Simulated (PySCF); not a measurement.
Gas-phase reaction: 2 BF2OH + H2O2 + F2 = 2 BF3.H2O + O2

Method: PySCF energies plus ideal-gas RRHO corrections (1 bar). S°(298 K) at PBE0/def2-TZVP differs from the NASA 1993 table for H2O2 (-8 J/mol/K); whether the harmonic model or the table's entry is off was not settled. † marks an energy on the PBE0/def2-TZVP geometry and frequencies; other levels use their own. MP2 and CCSD(T) freeze the core. Open shells (unrestricted): O2 (multiplicity 3); the rest are closed-shell singlets. B3LYP is the form with VWN-RPA correlation. No R ln 2 is added for the mirror-image form of H2O2. Adducts (BF3.H2O) have no counterpoise correction, and HF, PBE, BLYP, B3LYP and PBE0 lack dispersion. BF2OH, BF3.H2O: computed as isolated molecules; such fragments, hydroxides, amides, oligomers or adducts are transient or little studied in the gas. MP2 isn't extrapolated to the basis-set limit; its ΔH°(298 K) is -572.6 kJ in def2-SVP and -526.9 kJ in def2-TZVPP. CCSD(T) isn't extrapolated to the basis-set limit; its ΔH°(298 K) is -538.6 kJ in def2-SVP and -503.6 kJ in def2-TZVPP. The harmonic model lacks anharmonicity and excited electronic states, which grow with temperature; levels with a mode under 35 cm⁻¹ are left out. Internal rotation in BF2OH, H2O2, BF3.H2O is treated as a harmonic vibration of one conformer, which makes the entropy rough.

```
level                ΔE electronic, kJ  ΔH°(298 K), kJ  ΔS°(298 K), J/K  ΔG°(2000 K), kJ
-------------------  -----------------  --------------  ---------------  ---------------
B3LYP/def2-TZVP†                  -489            -486             -128             -272
CCSD(T)/def2-TZVPP†               -506            -504             -128             -290
MP2/def2-TZVPP†                   -529            -527             -128             -313
PBE/def2-SVP                      -528            -525             -143             -278
ωB97X-V/def2-TZVP†                -513            -511             -128             -297
```
ΔH° is lowest at MP2/def2-TZVPP† and highest at B3LYP/def2-TZVP†. No reference value is set beside these.
